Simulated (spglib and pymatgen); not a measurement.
Simulated powder pattern, Fe Kα, λ = 1.93735 Å (kinematic, ideal powder, no thermal factors, no anomalous dispersion; the 14 strongest lines at most, above 1 %, up to 2θ = 90°):

| 2θ (°) | I/Imax (%) |
|---|---|
| 25.85 | 13 |
| 48.47 | 31 |
| 53.15 | 25 |
| 55.74 | 100 |
| 74.77 | 19 |

Q: Which structure gives this pattern?
A. IrRu, P-6m2 (No. 187), a = b = 2.7249 Å, c = 4.3307 Å, α = β = 90.00°, γ = 120.00°
B. Si3Ru4, Pnma (No. 62), a = 5.1835 Å, b = 4.0133 Å, c = 17.1344 Å, α = β = γ = 90.00°
C. Sn2Ru, I4/mcm (No. 140), a = b = 6.3874 Å, c = 5.7742 Å, α = β = γ = 90.00°
D. Sn7Ru3, Im-3m (No. 229), a = b = c = 9.4058 Å, α = β = γ = 90.00°

A: A, IrRu, P-6m2 (No. 187), a = b = 2.7249 Å, c = 4.3307 Å, α = β = 90.00°, γ = 120.00°

Other candidates: Sn7Ru3, DFT-relaxed, Materials Project mp-22344; Sn2Ru, DFT-relaxed, Materials Project mp-510219; Si3Ru4, DFT-relaxed, Materials Project mp-510412.

Coordinates from mp-974421 of the Materials Project (computed, not measured). (spglib and pymatgen; tolerance 0.01 Å.)
